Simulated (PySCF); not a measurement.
Gas-phase reaction: 3 BF(OH)2 = B3O3H3 + 3 HOF

Method: PySCF energies plus ideal-gas RRHO corrections (1 bar). † marks an energy on the PBE0/def2-TZVP geometry and frequencies; other levels use their own. MP2 freezes the core. All species are closed-shell singlets. BF(OH)2: computed as isolated molecules; such fragments, hydroxides, amides, oligomers or adducts are transient or little studied in the gas. MP2 isn't extrapolated to the basis-set limit; its ΔH°(298 K) is 1805.6 kJ in def2-SVP and 1796.3 kJ in def2-TZVPP. The harmonic model lacks anharmonicity and excited electronic states, which grow with temperature; levels with a mode under 35 cm⁻¹ are left out. Internal rotation in BF(OH)2 is treated as a harmonic vibration of one conformer, which makes the entropy rough.

| level | ΔE electronic, kJ | ΔH°(298 K), kJ | ΔS°(298 K), J/K | ΔG°(1000 K), kJ |
|---|---|---|---|---|
| BLYP/def2-TZVP† | 1636 | 1607 | 138 | 1476 |
| M06-2X/def2-TZVP† | 1781 | 1752 | 138 | 1621 |
| MP2/def2-SVP† | 1835 | 1806 | 138 | 1674 |
| PBE/def2-SVP | 1684 | 1653 | 138 | 1521 |
| PBE0/def2-QZVP† | 1738 | 1708 | 138 | 1577 |
| r2SCAN/def2-TZVP† | 1731 | 1702 | 138 | 1570 |
| LDA/def2-TZVP† | 1752 | 1723 | 138 | 1592 |
ΔH° is lowest at BLYP/def2-TZVP† and highest at MP2/def2-SVP†. No reference value is set beside these.
